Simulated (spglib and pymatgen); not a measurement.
```cif
data_Al27Y9
_chemical_formula_sum 'Y9 Al27'
_space_group_name_H-M_alt 'R-3m :H'
_space_group_IT_number 166
_space_group_name_Hall '-R 3 2"'
_cell_length_a 6.20224
_cell_length_b 6.20224
_cell_length_c 20.96347
_cell_angle_alpha 90.000
_cell_angle_beta 90.000
_cell_angle_gamma 120.000
loop_
_atom_site_label
_atom_site_type_symbol
_atom_site_symmetry_multiplicity
_atom_site_Wyckoff_symbol
_atom_site_fract_x
_atom_site_fract_y
_atom_site_fract_z
_atom_site_occupancy
Y1 Y 6 c 0.00000 0.00000 0.21723 1
Y2 Y 3 a 0.00000 0.00000 0.00000 1
Al1 Al 18 h 0.18879 0.37758 0.11028 1
Al2 Al 9 e 0.00000 0.50000 0.00000 1
```

Question: List the strongest reflections for Fe Kα radiation (λ = 1.93735 Å).

Answer: Simulated powder pattern, Fe Kα, λ = 1.93735 Å (kinematic, ideal powder, no thermal factors, no anomalous dispersion; the 30 strongest lines at most, above 1 %, up to 2θ = 90°):

| 2θ (°) | d (Å) | I/Imax (%) | hkl |
|---|---|---|---|
| 21.46 | 5.203 | 15 | (1 0 -1 1) |
| 23.38 | 4.780 | 5.6 | (0 1 -1 2) |
| 29.93 | 3.751 | 53 | (1 0 -1 4) |
| 34.09 | 3.305 | 57 | (0 1 -1 5) |
| 36.40 | 3.101 | 49 | (1 1 -2 0) |
| 42.65 | 2.664 | 44 | (0 2 -2 1) |
| 43.72 | 2.602 | 14 | (2 0 -2 2) |
| 47.82 | 2.390 | 100 | (0 2 -2 4) |
| 49.15 | 2.329 | 47 | (0009) |
| 50.72 | 2.261 | 96 | (2 0 -2 5) |
| 57.29 | 2.021 | 15 | (2 1 -3 1) |
| 57.96 | 1.999 | 7.2 | (0 2 -2 7) |
| 58.16 | 1.993 | 3.7 | (1 2 -3 2) |
| 59.47 | 1.953 | 4.0 | (1 0 -1 10) |
| 61.55 | 1.893 | 7.4 | (2 1 -3 4) |
| 62.19 | 1.876 | 9.8 | (2 0 -2 8) |
| 62.68 | 1.862 | 20 | (1 1 -2 9) |
| 64.03 | 1.827 | 11 | (1 2 -3 5) |
| 65.51 | 1.790 | 7.9 | (3 0 -3 0) |
| 67.90 | 1.734 | 2.3 | (0 3 -3 3)+(3 0 -3 3) |
| 70.40 | 1.680 | 3.2 | (2 1 -3 7) |
| 71.77 | 1.653 | 14 | (0 2 -2 10) |
| 74.25 | 1.605 | 2.9 | (1 2 -3 8) |
| 77.32 | 1.551 | 34 | (2 2 -4 0) |
| 83.24 | 1.458 | 9.9 | (2 1 -3 10) |
| 84.38 | 1.442 | 6.0 | (0 1 -1 14) |
| 85.06 | 1.433 | 8.5 | (1 3 -4 4) |
| 86.06 | 1.420 | 7.3 | (0 3 -3 9)+(3 0 -3 9) |
| 87.27 | 1.404 | 11 | (3 1 -4 5) |
| 88.96 | 1.383 | 16 | (0 2 -2 13) |

Coordinates from mp-2451 of the Materials Project (computed, not measured). By spglib and pymatgen, symprec 0.01 Å.
